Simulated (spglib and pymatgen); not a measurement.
## SmFeSb2 in P4/nmm

Space group P4/nmm, origin choice 1 (No. 129); a = 4.3418 Å, b = 4.3418 Å, c = 9.7472 Å, α = 90.00°, β = 90.00°, γ = 90.00°

```csv
atom,site,symmetry,x,y,z
Sm,2c,4mm,0.5000,0.0000,0.2566
Fe,2b,-4m2,0.5000,0.5000,0.5000
Sb,2a,-4m2,0.0000,0.0000,0.0000
Sb,2c,4mm,0.0000,0.5000,0.3630
```

Problem. Do the factor-group analysis of the Γ-point phonons.

Solution. Point group 4/mmm, 8 atoms in the primitive cell, 24 modes. Γ = 2A1g + 2B1g + 4Eg + 4A2u + 4Eu. Acoustic: A2u + Eu. IR active: 3A2u + 3Eu. Raman active: 2A1g + 2B1g + 4Eg. Silent: none. (Labels as in phonopy's character tables, standard setting.)

Coordinates from mp-1078705 of the Materials Project (computed, not measured). Analysis: spglib and pymatgen, 0.01 Å.
